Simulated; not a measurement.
Input and output of a relaxation of the atoms for AuAl2 (I4mm, 3 atoms in the cell).

Level of theory: PBE (plane waves, PAW).

The change in words: one atom moved by 0.15 angstrom; relax: default → atoms; relax.f_tol: default → 0.02 eV/Å. Reference geometry:
```
AuAl2
1.0
    0.00000     3.01500     3.01500
    3.01500     0.00000     3.01500
    3.01500     3.01500     0.00000
Al Au
2 1
Direct
  0.25000   0.25000   0.25000
  0.75000   0.75000   0.75000
  0.00000   0.00000   0.00000
```

Reference input (self-consistent single point, DFT, PBE, plane waves, default PAW files): basis.ecutwfc = 30.9 Ry; kpoints.mp_grid.grid = 10 10 10; hamiltonian.xc = pbe; hamiltonian.pseudopotentials = {kind: paw} (the program's default PAW files); scf.occupations.method = fermi_dirac; scf.occupations.width = 0.0073 Ry. This run's input differs from it in these lines:

Input for the program:
```diff
@@ -9,3 +9,3 @@
     - { symbol: Al, position: [0.75000000, 0.75000000, 0.75000000] }
-    - { symbol: Au, position: [0.00000000, 0.00000000, 0.00000000] }
+    - { symbol: Au, position: [0.02487600, 0.02487600, -0.02487600] }
 basis:
@@ -19,2 +19,4 @@
   occupations: { method: fermi_dirac, width: 0.0073 Ry }
+relax:
+  f_tol: 0.02
 output:
```

Log, with long lists cut:

```
   [... SCF lines of the steps left out ...]
relax step   1: F+E_penalty+E_count = -14225.55700571 eV  Δ(F+E_penalty+E_count) = +0.000e0 eV  max|allowed force component| = 1.188e0 eV/Å  Δτ_max = 0.0000 Å  (6 SCF iters, dr2 threshold 1.00e-5 eV, accepted)
relax step   2: F+E_penalty+E_count = -14225.63804384 eV  Δ(F+E_penalty+E_count) = -8.104e-2 eV  max|allowed force component| = 3.573e-1 eV/Å  Δτ_max = 0.0700 Å  (5 SCF iters, dr2 threshold 8.81e-5 eV, accepted)
relax step   3: F+E_penalty+E_count = -14225.64608524 eV  Δ(F+E_penalty+E_count) = -8.041e-3 eV  max|allowed force component| = 3.123e-3 eV/Å  Δτ_max = 0.0299 Å  (4 SCF iters, dr2 threshold 7.98e-6 eV, accepted)
relax step   4: F+E_penalty+E_count = -14225.64608542 eV  Δ(F+E_penalty+E_count) = -1.820e-7 eV  max|allowed force component| = 2.052e-3 eV/Å  Δτ_max = 0.0000 Å  (3 SCF iters, accepted)
the relaxation is at rest under the 8 symmetry operations that the run kept from its start: a minimum is not shown …
Stability not checked: this state was not tested for a lower state beside it, because too few of the mixer's solves of this state at the end of the SCF gave a …
Free energy (F): -14225.646085 eV
Internal energy: -14225.618505 eV  (E = F + TS)
E sigma→0 (E₀):  -14225.632295 eV
Entropy (-TS):   -0.027581 eV (-9.194 meV/atom)
Fermi energy:    11.043556 eV
--- Forces (eV/Å), atoms counted from 1 ---
  atom   1  Al    -0.00000000    -0.00000000     0.00109665
   [... lines left out ...]
  F+E_penalty+E_count = -14225.64608542 eV   max|allowed force component| = 2.052e-3 eV/Å
  atoms:
    - { symbol: Al, position: [0.25827712783876816, 0.25827712783876816, 0.24172287216123184] }
    - { symbol: Al, position: [0.7582771278387682, 0.7582771278387682, 0.7417228721612318] }
    - { symbol: Au, position: [0.008321744322463612, 0.008321744322463612, -0.008321744322463612] }
```

The run converged.  The full log also holds: “iter 5 did not close the SCF: its close was put off for the readings that it lacked (scf_convergence_deferred on its scf_iter line)”.

Summary of the result:
```
Quantity                                                 Result
-----------------------------------------------  --------------
Free energy E − TS (on the zero of these files)  -14225.6461 eV
Fermi level (on the code's own zero)                   11.04 eV
Pressure                                               1.72 GPa
Largest force (vector length)                        0.002 eV/Å
Relaxation steps                                              4
```

The starting cell has typed, rounded lattice constants, without a prior relaxation at this level. Its lattice was rescaled by up to half a per cent. For this run, on top of that: one atom moved by 0.15 angstrom. The relaxation keeps the symmetry of its start, so its end need not be a minimum. The program's pressure includes its estimate of the finite-basis (Pulay) stress.
